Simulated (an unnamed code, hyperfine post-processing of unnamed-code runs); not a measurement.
# Fermi-contact shifts in Li3FeP2O8, part 2 of 2

Wanted: contact shifts and dipolar anisotropies of 7Li, 31P and 17O in paramagnetic Li3FeP2O8 at 320 K.

DFT, PBEsol+U, plane-wave PAW, default files, collinear spin, scalar-relativistic.

So far. Step 2 (Saturated spin state): Spin density in the ac plane at fractional y = 0.250, with atoms of Fe and P and O and Li within 0.2 Å of it.

### Step 4. Other levels of theory

Spin transfer to the ligands hangs on how far the functional delocalises the open shell, so other levels show how much the fields depend on it.

Contact fields (T) with all moments parallel; times on 8 threads of Intel Xeon 6975P-C (Granite Rapids), shared host. Each level takes the cutoff that its files ask for.

```
              level  moment (μB)  time   Li(1)   Li(2)   Li(3)  P(1)   P(2)  O(1)
  PBEsol +U Fe 4 eV        10.00  22 s  0.0295  0.0463  0.0619  1.60  0.443  5.27
r2SCAN +U Fe 2.5 eV        10.00  34 s  0.0176  0.0319  0.0469  1.45  0.273  6.19
  PBEsol +U Fe 3 eV        10.00  19 s  0.0313  0.0472  0.0650  1.64  0.437  5.44
```

### Step 5. Scaling to the paramagnet

The shift is δ = B · g μB (S + 1) / (3 k_B (T − Θ)) with g = 2; at 320 K and Θ = 0 K one tesla gives 4898 ppm. The anisotropy is a sum over point dipoles on the Fe ions, scaled alike; on atoms bound to Fe, spin in their own p shell adds an anisotropy that this leaves out.

```
 site  nucleus  δ_iso (ppm)  with the calculated Θ  reduced anisotropy (ppm)  asymmetry
Li(1)      7Li          144                    118                     -1280       0.30
Li(2)      7Li          227                    185                     -1010       0.69
Li(3)      7Li          303                    247                     -1080       0.85
 P(1)      31P         7850                   6400                     -1480       0.45
 P(2)      31P         2170                   1770                      1710       0.94
 O(1)      17O        25800                  21100                      5380       0.08
 O(2)      17O        16700                  13600                      4570       0.16
 O(3)      17O        24400                  19900                      4700       0.04
 O(4)      17O          492                    401                      -593       0.67
 O(5)      17O        25300                  20600                      5080       0.17
 O(6)      17O         1630                   1330                       706       0.26
```

The reduced anisotropy is δ_zz − δ_iso, with zz the principal value farthest from δ_iso. The Weiss constant adds its own doubt: exchange couplings from semilocal functionals with a U can miss even their sign, and a Θ lower by 100 K would lower every shift by 24 %.

7Li MAS at 7.05 T (116.7 MHz), 30 kHz, 320 K; contact and dipolar shift alone, no orbital or quadrupolar part; the isotropic lines and the strongest sidebands, 30 of 32 lines. NMR lines, with heights relative to the strongest:

```
position (ppm)         label  intensity
       -1141.5      Li(1) -5        8.3
       -1059.1      Li(2) -5        2.8
        -982.4      Li(3) -5        4.0
        -884.3      Li(1) -4         22
        -802.0      Li(2) -4         10
        -725.2      Li(3) -4         13
        -627.2      Li(1) -3         35
        -544.8      Li(2) -3         30
        -468.1      Li(3) -3         35
        -370.0      Li(1) -2         48
        -287.7      Li(2) -2         51
        -210.9      Li(3) -2         47
        -112.9      Li(1) -1         18
         -30.6      Li(2) -1         55
          46.2      Li(3) -1         58
         144.3  Li(1) centre         52
         226.6  Li(2) centre         63
         303.3  Li(3) centre         62
         401.4      Li(1) +1         90
         483.7      Li(2) +1        100
         560.5      Li(3) +1         77
         658.6      Li(1) +2         85
         740.9      Li(2) +2         55
         817.6      Li(3) +2         54
         915.7      Li(1) +3         26
         998.0      Li(2) +3         22
        1074.8      Li(3) +3         31
        1172.9      Li(1) +4        6.3
        1255.2      Li(2) +4        5.7
        1331.9      Li(3) +4         11
```

31P MAS at 7.05 T (121.6 MHz), 30 kHz, 320 K; contact and dipolar shift alone, no orbital or quadrupolar part; the isotropic lines and the strongest sidebands, 30 of 31 lines. NMR lines, with heights relative to the strongest:

```
position (ppm)        label  intensity
         194.6      P(2) -8        2.2
         441.2      P(2) -7        6.7
         687.9      P(2) -6         17
         934.6      P(2) -5         32
        1181.2      P(2) -4         44
        1427.9      P(2) -3         32
        1674.6      P(2) -2         40
        1921.2      P(2) -1         57
        2167.9  P(2) centre         63
        2414.6      P(2) +1         54
        2661.2      P(2) +2         34
        2907.9      P(2) +3         31
        3154.6      P(2) +4         42
        3401.2      P(2) +5         32
        3647.9      P(2) +6         19
        3894.5      P(2) +7        7.8
        4141.2      P(2) +8        2.7
        6124.3      P(1) -7        3.1
        6371.0      P(1) -6        9.4
        6617.7      P(1) -5         23
        6864.3      P(1) -4         38
        7111.0      P(1) -3         46
        7357.7      P(1) -2         34
        7604.3      P(1) -1         37
        7851.0  P(1) centre         61
        8097.7      P(1) +1         73
        8344.3      P(1) +2        100
        8591.0      P(1) +3         59
        8837.6      P(1) +4         24
        9084.3      P(1) +5        7.2
```

### Step 6. What came out

```json
{
  "spin of Fe": "2.50",
  "Weiss constant, mean field (rough, not used)": "-72 K",
  "7Li contact shift at 320 K, Θ = 0 K": "144, 227, 303 ppm",
  "31P contact shift at 320 K, Θ = 0 K": "7850, 2170 ppm",
  "17O contact shift at 320 K, Θ = 0 K": "25800, 16700, 24400, 492, 25300, 1630 ppm"
}
```

**Reading.** At 320 K the Fe moments shift 7Li on Li(1) by 144 ppm, 7Li on Li(2) by 227 ppm, 7Li on Li(3) by 303 ppm, 31P on P(1) by 7850 ppm, 31P on P(2) by 2170 ppm and 17O on O(1) by 25800 ppm, scaled with a pure Curie law. No measured Weiss constant is at hand, and the one from single flips is too rough to scale with, so the shifts are given for a pure Curie law; each 30 K of Θ would move them by about 9 %. The calculated Θ of -72 K would multiply them by 0.82. Over the levels shown that keep the moment, the field at Li(1) runs from 0.0176 T (r2SCAN +U Fe 2.5 eV) to 0.0313 T (PBEsol +U Fe 3 eV). 1 further run of this session (trial settings, or flips that did not finish) is not shown. All this holds only well above the ordering temperature and the strongest exchange, neither of which is computed. The orbital (chemical) shift and the pseudocontact shift from g anisotropy are not included. For anions bound to the magnetic ion the point-dipole anisotropy lacks the spin in their own p orbitals, and their lines are broad and relax fast. On O(2), O(4) and O(6) total and valence fields differ by over a quarter of the total (by up to 1.00 times the total); that core part hangs on the functional and on the program's treatment of the cores, and where it exceeds the total neither size nor sign of the shift is settled. The dipole sum is for a spherical crystallite; bulk susceptibility, which broadens real lines, and quadrupolar couplings are left out.

[Logs are printed without paths, hosts, clocks, repeated set-up lines and the standing remarks that a program may print on its own settings, such as how far it seeks lower states.]

[Hosts, paths, dates, database ids (printed as entryN), source tags and the programs' standing remarks are cut or masked in the printed files.]
